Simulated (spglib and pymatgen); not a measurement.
This cell was written in a non-standard basis with a shifted origin.

```
Ti3VS6
1.0
    2.95815     5.12367     0.00000
    5.91630     0.00000     0.00000
    0.00000     3.41578    -5.86320
S Ti V
6 3 1
Direct
  0.35761   0.14751   0.46579
  0.69135   0.48679   0.46579
  0.35757   0.32055   0.96031
  0.01833   0.82053   0.46579
  0.02383   0.98127   0.96031
  0.69685   0.64753   0.96031
  0.51888   0.90338   0.72112
  0.19630   0.56467   0.70497
  0.85759   0.23403   0.71305
  0.85759   0.73403   0.21305
```

**Question.** Find the space group, the conventional cell and the occupied Wyckoff positions.

**Answer.** Trigonal, point group -3, Pearson symbol hR10; the primitive cell holds 10 atoms. Sites, in one of the equivalent choices of origin:

Space group R-3, hexagonal axes (No. 148); a = b = 5.9163 Å, c = 17.5896 Å, α = β = 90.00°, γ = 120.00°

```csv
atom,site,symmetry,x,y,z
Ti,3a,-3.,0.0000,0.0000,0.0000
Ti,6c,3.,0.0000,0.0000,0.3306
V,3b,-3.,0.0000,0.0000,0.5000
S,18f,1,0.0041,0.3352,0.0824
```

Coordinates from mp-1217148 of the Materials Project (computed, not measured). By spglib and pymatgen, symprec 0.01 Å.
